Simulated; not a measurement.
Output of an unnamed-code run (abridged):

```
WARN dft: RAYON_NUM_THREADS=1 ignored (pool sized by the plan → 1); use --threads N
Pseudopotentials: kind: paw
Pseudopotential: Ca, paw, valence charge 10
Pseudopotential: O, paw, valence charge 6
Crystal: 2 atoms, lattice volume = 28.072 Å³
Basis set: ecut = 420 eV, 537 PW (Γ), exchange–correlation on 48×48×48 points (8 copies of the dense FFT grid, shifted against one another)
Bands: 12, of which v1, the nominal top of the filled ones, is band 8 counted from 1 (7 counted from 0)
Symmetry: 8 space group operations
Space group: I4mm (ITA 107), of the structure as read, at distance tolerance 3.0e-5 Å
k-points: 75 of 729 (time reversal used)
Initial density: superposition of atomic densities (neutral atoms: chi_scale 0, normalization atom), corrected by the library's trained network
Initial wavefunctions: pseudopotential atomic-orbital guess
Eigensolver: davidson
Functional: x = pbe(κ = 0.804, μ = 0.2195149727645171), c = pbe(β = 0.06672455060314922)
SCF iter   1: F=—  HF=-2387.719177 eV  |F-HF|=—  |Δ(HF+E_count)|=         —  Δρ=1.17e-3  dr2=3.12e-4  ethr=1.77e-3  ⟨swp⟩=7.4  Hψ=6509  notcnv=0
all-band conjugate gradients solve this SCF's bands
preconditioner: auto → none
SCF iter   2: F=—  HF=-2387.719361 eV  |F-HF|=—  |Δ(HF+E_count)|=   1.84e-4  Δρ=2.11e-3  dr2=1.20e-3  ethr=1.95e-6  ⟨swp⟩=2.1  Hψ=2285  notcnv=0
SCF iter   3: F=—  HF=-2387.719139 eV  |F-HF|=—  |Δ(HF+E_count)|=   2.23e-4  Δρ=7.23e-4  dr2=1.50e-4  ethr=1.95e-6  ⟨swp⟩=2.0  Hψ=1193  notcnv=0
SCF iter   4: F=—  HF=-2387.719147 eV  |F-HF|=—  |Δ(HF+E_count)|=   8.59e-6  Δρ=1.60e-4  dr2=5.74e-6  ethr=9.36e-7  ⟨swp⟩=2.0  Hψ=1135  notcnv=0
SCF iter   5: F=—  HF=-2387.719162 eV  |F-HF|=—  |Δ(HF+E_count)|=   1.44e-5  Δρ=1.17e-4  dr2=3.98e-6  ethr=3.58e-8  ⟨swp⟩=1.0  Hψ=900  notcnv=0
SCF iter   6: F=—  HF=-2387.719161 eV  |F-HF|=—  |Δ(HF+E_count)|=   7.39e-7  Δρ=5.31e-5  dr2=8.17e-7  ethr=2.49e-8  ⟨swp⟩=1.5  Hψ=954  notcnv=0
SCF iter   7: F=—  HF=-2387.719161 eV  |F-HF|=—  |Δ(HF+E_count)|=   1.65e-7  Δρ=1.87e-5  dr2=1.00e-7  ethr=6.25e-10  ⟨swp⟩=3.0  Hψ=3019  notcnv=0
SCF iter   8: F=-2387.719161 eV  HF=-2387.719161 eV  |F-HF|=3.90e-9  |Δ(HF+E_count)|=   2.19e-8  Δρ=3.98e-6  dr2=4.57e-9  ethr=6.25e-10  ⟨swp⟩=4.0  Hψ=2296  notcnv=0
SCF 1 converged in 8 iterations: F = -2387.719161 eV  dr2 = 4.57e-9
SCF converged after 8 iterations
Free energy (F): -2387.719161 eV
Harris-Foulkes:  -2387.719161 eV  (|F-HF|=3.90e-9)
Internal energy: -2387.719161 eV  (E = F + TS)
E sigma→0 (E₀):  -2387.719161 eV
Fermi energy:    9.422895 eV
--- Per-component energies (eV) ---
  E_band       = -103.161014
  E_kinetic    = 455.856763
  E_local      = -897.803938  (includes V_loc(G=0)·N_el)
  E_nonlocal   = 111.461793
  E_hartree    = 297.792727
  E_xc         = -213.215182
  E_vxc        = -268.246128  (∫ρ·V_xc dr)
  E_paw        = -1016.268553  (= ΣΔE_a)
  E_vpaw       = -100.016281  (= ΣTr[D̂ρ^β])
  E_aug_tail   = 0.002407  (compensation charges beyond the density's cutoff)
  E_ewald      = -1125.545178
  E_smearing   = -0.000000  (= −TS)
  E_closure    = 0.000000  (closes the sum)
  Σ components = -2387.719161   (vs F -2387.719161, Δ=0.00e0)
--- Forces (eV/Å), atoms counted from 1 ---
  atom   1  Ca    -0.00000000     0.00000000    -0.14265268
  atom   2  O      0.00000000     0.00000000     0.14266039
  max |Σ_I F_I| component: 7.71e-6 eV/Å
--- Stress (GPa, compression-positive) ---
        0.401848       0.000000       0.000000
        0.000000       0.401848       0.000000
        0.000000       0.000000       0.757819
  P = ⅓ Tr σ = 0.5205 GPa (5.205 kbar)
  The stress holds the Pulay correction. Without it, at fixed plane waves, as pw.x and ABINIT print it: P = 0.1106 GPa
--- Band table (eV; the first three rows and the last of 75) ---
  k-point 0: bands = ["-30.1116", "-10.8873", "-10.8848", "-10.8848", "-7.9231", "7.5626", "7.5631", "7.5631", "12.2080", "13.7827", "13.7928", "13.7928"]
  k-point 1: bands = ["-30.1003", "-11.0466", "-10.8917", "-10.8910", "-7.7551", "7.1297", "7.4003", "7.4054", "12.7585", "13.7435", "13.9939", "13.9952"]
  k-point 2: bands = ["-30.0717", "-11.3946", "-10.9071", "-10.9065", "-7.3858", "6.2693", "7.0264", "7.0303", "13.7158", "14.0403", "14.5464", "14.5468"]
  k-point 74: bands = ["-29.9851", "-11.4474", "-11.1814", "-11.0904", "-7.5987", "6.2885", "6.9415", "7.0964", "11.5705", "15.6719", "16.5457", "16.6034"]
```

The structure:

```xyz
2
Lattice="0.0000 2.4122 2.4122 2.4122 0.0000 2.4122 2.4122 2.4122 0.0000" Properties=species:S:1:pos:R:3 pbc="T T T"
Ca     0.0000     0.0000     0.0500
O      2.4122     2.4122     2.4122
```

**Question.** Write an input that gives this output.

**Answer.** Other spellings and defaults could give the same log, and not every line can be read from it. The input that was run (DFT, PBE, plane waves, default PAW files):

Input for the unnamed code:
```yaml
crystal:
  lattice:
    - [0.000000, 2.412215, 2.412215]
    - [2.412215, 0.000000, 2.412215]
    - [2.412215, 2.412215, 0.000000]
  atoms:
    - { symbol: Ca, position: [0.010364, 0.010364, -0.010364] }
    - { symbol: O, position: [0.500000, 0.500000, 0.500000] }
basis:
  ecutwfc: 420.0
kpoints:
  mp_grid: { grid: [9, 9, 9] }
hamiltonian:
  xc: pbe
  pseudopotentials: { kind: paw }
scf:
  occupations: { method: fermi_dirac, width: 0.02 }
output:
  forces: true
  eigenvalues: true
  stress: true
```

The starting cell has typed, rounded lattice constants, without a prior relaxation at this level. Its lattice was rescaled by up to half a per cent. One atom was moved a little off its site on purpose. The unnamed code's pressure includes its estimate of the finite-basis (Pulay) stress.

The unnamed code is an electronic-structure program.
